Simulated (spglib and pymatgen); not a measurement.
# MgTa₂N₃ in P6₃/mcm

Space group P6₃/mcm (No. 193); a = b = 5.2132 Å, c = 10.4584 Å, α = β = 90.00°, γ = 120.00°

```
atom  site  symmetry       x       y       z
----  ----  --------  ------  ------  ------
Mg      4d       3.2  0.3333  0.6667  0.0000
Ta      6g       m2m  0.3361  0.3361  0.7500
Ta      2b      -3.m  0.0000  0.0000  0.0000
N      12k       ..m  0.3290  0.3290  0.1196
```

Question: What layers does a cut along (110) meet, and what is the surface unit cell?

Answer: Surface mesh 9.030 Å × 10.458 Å, angle 90.0°, area 94.44 Å². The stacking repeats (up to a lateral shift) every 2.607 Å. Layers (atoms within 0.1 Å grouped), per mesh:

| layer | height (Å) | atoms | gap to next (Å) |
|---|---|---|---|
| 1 | 0.00 | Mg4 Ta2 | 0.87 |
| 2 | 0.87 | Ta3 N6 | 0.87 |
| 3 | 1.74 | N6 Ta3 | 0.87 |

The structure is the DFT-relaxed one (GGA, GGA+U or r2SCAN) of Materials Project entry mp-39105. Analysis: spglib and pymatgen, 0.01 Å.
